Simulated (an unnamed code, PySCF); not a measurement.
This unnamed-code input computes a BLYP/def2-TZVPD energy:

Input for the unnamed code:
```yaml
crystal:
  periodic: [false, false, false]
  atoms:
    - {symbol: Si, position_ang: [-0.04102176, -0.02970692, 0.85595167]}
    - {symbol: Cl, position_ang: [-0.03541777, 1.94369848, -0.17002864]}
    - {symbol: Cl, position_ang: [1.70985171, -0.92195320, -0.18584224]}
    - {symbol: Cl, position_ang: [-1.64065132, -0.99728075, -0.34903050]}
basis:
  gaussian:
    orbitals: def2-TZVPD
hamiltonian:
  xc: {name: BLYP}
total_charge: -1
output: {forces: true}
```

**Question.** Write an input for the same energy in PySCF and say what it gives.

**Answer.** 
```python
from pyscf import gto, scf, dft

mol = gto.M(
    atom='''
    Si   -0.04102176   -0.02970692    0.85595167
    Cl   -0.03541777    1.94369848   -0.17002864
    Cl    1.70985171   -0.92195320   -0.18584224
    Cl   -1.64065132   -0.99728075   -0.34903050
    ''',
    basis='def2-tzvpd',
    charge=-1,
    spin=0,
    verbose=4,
)

mf = dft.RKS(mol, xc='blyp').density_fit(auxbasis='def2-universal-jkfit')
mf.grids.level = 3
mf.conv_tol = 1e-9
mf.max_cycle = 100
mf.max_memory = 1500
mf.kernel()
if not mf.converged:
    mf = mf.newton()
    mf.kernel(mf.make_rdm1())
mf.analyze()
```
It gives -1670.35364 Eh, and the unnamed code -1670.35359 Eh, a difference of 0.05 mEh, from the treatment of integrals and grids.

It need not be the lowest isomer of its formula. Whether it binds its extra electron was not tested at this geometry.
